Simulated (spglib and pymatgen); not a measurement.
**Tb$_{7}$RhBr$_{12}$ structure problem**

```yaml
crystal:
  lattice:
    - [7.37617, 4.25863, 3.45487]
    - [-7.37617, 4.25863, 3.45487]
    - [0.00000, -8.51726, 3.45487]
  atoms:
    - { symbol: Tb, position: [0.10068, 0.02152, 0.31007] }
    - { symbol: Tb, position: [0.89932, 0.97848, 0.68993] }
    - { symbol: Tb, position: [0.31007, 0.10068, 0.02152] }
    - { symbol: Tb, position: [0.68993, 0.89932, 0.97848] }
    - { symbol: Tb, position: [0.02152, 0.31007, 0.10068] }
    - { symbol: Tb, position: [0.97848, 0.68993, 0.89932] }
    - { symbol: Tb, position: [0.50000, 0.50000, 0.50000] }
    - { symbol: Rh, position: [0.00000, 0.00000, 0.00000] }
    - { symbol: Br, position: [0.22389, 0.07222, 0.67589] }
    - { symbol: Br, position: [0.77611, 0.92778, 0.32411] }
    - { symbol: Br, position: [0.67589, 0.22389, 0.07222] }
    - { symbol: Br, position: [0.32411, 0.77611, 0.92778] }
    - { symbol: Br, position: [0.07222, 0.67589, 0.22389] }
    - { symbol: Br, position: [0.92778, 0.32411, 0.77611] }
    - { symbol: Br, position: [0.16704, 0.38666, 0.46498] }
    - { symbol: Br, position: [0.83296, 0.61334, 0.53502] }
    - { symbol: Br, position: [0.46498, 0.16704, 0.38666] }
    - { symbol: Br, position: [0.53502, 0.83296, 0.61334] }
    - { symbol: Br, position: [0.38666, 0.46498, 0.16704] }
    - { symbol: Br, position: [0.61334, 0.53502, 0.83296] }
```

Give the reciprocal lattice vectors (with 2π) and the volume of the Brillouin zone.

rows in 1/Å:
```
 0.4259   0.2459   0.6062
-0.4259   0.2459   0.6062
 0.0000  -0.4918   0.6062
```

Zone volume 0.3809 Å⁻³.

Reduce the Γ-centred 6×6×6 Monkhorst–Pack mesh by symmetry and time reversal: how many points are left?

40 of 216.

Which high-symmetry points and path would a band plot use?

One answer among several that fit: the path of Hinuma et al. (seekpath, lattice type hR2): Γ–L, L–T, T–P_0, P_2–Γ, Γ–F.

```json
[
 {"point": "Γ", "k1": "0.0000", "k2": "0.0000", "k3": "0.0000"},
 {"point": "L", "k1": "0.5000", "k2": "0.0000", "k3": "0.0000"},
 {"point": "T", "k1": "0.5000", "k2": "-0.5000", "k3": "0.5000"},
 {"point": "P_0", "k1": "0.2764", "k2": "-0.7236", "k3": "0.2764"},
 {"point": "P_2", "k1": "0.2764", "k2": "0.2764", "k3": "0.2764"},
 {"point": "F", "k1": "0.5000", "k2": "-0.5000", "k3": "0.0000"}
]
```

Coordinates from mp-1189645 of the Materials Project (computed, not measured). Analysis: spglib and pymatgen, 0.01 Å.
